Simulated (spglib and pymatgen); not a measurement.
```cif
data_Na3O6Tm3
_chemical_formula_sum 'Na3 Tm3 O6'
_space_group_name_H-M_alt 'R-3m :H'
_space_group_IT_number 166
_space_group_name_Hall '-R 3 2"'
_cell_length_a 3.33224
_cell_length_b 3.33224
_cell_length_c 16.37987
_cell_angle_alpha 90.000
_cell_angle_beta 90.000
_cell_angle_gamma 120.000
loop_
_atom_site_label
_atom_site_type_symbol
_atom_site_symmetry_multiplicity
_atom_site_Wyckoff_symbol
_atom_site_fract_x
_atom_site_fract_y
_atom_site_fract_z
_atom_site_occupancy
Na1 Na 3 b 0.00000 0.00000 0.50000 1
Tm1 Tm 3 a 0.00000 0.00000 0.00000 1
O1 O 6 c 0.00000 0.00000 0.26305 1
```

Problem. Treat the ions as point charges Na +1, Tm +3, O -2: what are the Madelung potentials and the lattice sum per formula unit?

Solution. Ewald energy -95.84 eV per NaTmO2 (-9247 kJ/mol). Potentials: Na (3b) -13.18 V, Tm (3a) -29.70 V, O (6c) 22.35 V (zero of potential: the cell average). This is the point-charge term alone, without repulsion, polarisation or covalency.

Coordinates from mp-754825 of the Materials Project (computed, not measured). Analysis: spglib and pymatgen, 0.01 Å.
